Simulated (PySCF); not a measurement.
Gas-phase reaction: 5 CF = C2F5 + 3 C

Energies from PySCF, thermal terms from the rigid-rotor harmonic-oscillator model, ideal gas at 1 bar. † marks an energy on the PBE0/def2-TZVP geometry and frequencies; other levels use their own. Open shells (unrestricted): CF (multiplicity 2), C2F5 (multiplicity 2), C (multiplicity 3). Spin-orbit splitting is ignored; it lowers the true energy and changes the entropy of CF, C. B3LYP is the form with VWN-RPA correlation. C2F5: computed as isolated molecules; such fragments, hydroxides, amides, oligomers or adducts are transient or little studied in the gas.

B3LYP/def2-TZVP† gives ΔH°(298 K) = 78 kJ.

Q: What do LDA/def2-TZVP†, r2SCAN/def2-TZVP†, PBE0/def2-TZVP give?

A: LDA/def2-TZVP†: 19 kJ; r2SCAN/def2-TZVP†: 5 kJ; PBE0/def2-TZVP: 26 kJ. For scale, ΔH°(298 K) is 78 kJ at this level, 46 kJ at ωB97M-V/def2-TZVP†, and runs from -163 to 139 kJ over the 18 levels computed.
